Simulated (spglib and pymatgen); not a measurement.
A powder of GdNi₂B₂C is tetragonal.

Simulated powder pattern, Cu Kα, λ = 1.54184 Å (kinematic, ideal powder, no thermal factors, no anomalous dispersion; the 18 strongest lines at most, above 1 %, up to 2θ = 90°):

| 2θ (°) | I/Imax (%) |
|---|---|
| 26.32 | 60 |
| 34.87 | 33 |
| 36.24 | 38 |
| 39.63 | 100 |
| 50.94 | 27 |
| 51.17 | 12 |
| 58.23 | 15 |
| 63.22 | 23 |
| 64.11 | 14 |
| 65.72 | 23 |
| 69.04 | 4.1 |
| 73.63 | 4.0 |
| 74.91 | 8.0 |
| 75.10 | 8.1 |
| 80.99 | 2.9 |
| 85.37 | 9.6 |
| 86.17 | 3.3 |
| 88.26 | 19 |

Task: Assign Miller indices and find the cell.

Result: Centring I, a = 3.5853 Å, b = 3.5853 Å, c = 10.2925 Å, α = 90.00°, β = 90.00°, γ = 90.00°. Lines: 26.32° (101), 34.87° (004), 36.24° (103), 39.63° (112), 50.94° (200), 51.17° (105), 58.23° (211), 63.22° (204), 64.11° (213), 65.72° (116), 69.04° (107), 73.63° (008), 74.91° (220), 75.10° (215), 80.99° (301), 85.37° (224), 86.17° (303), 88.26° (312). The structure behind the pattern has space group I4/mmm (No. 139); the lines alone need not fix it.

Coordinates from mp-20728 of the Materials Project (computed, not measured). Worked out with spglib and pymatgen to 0.01 Å.
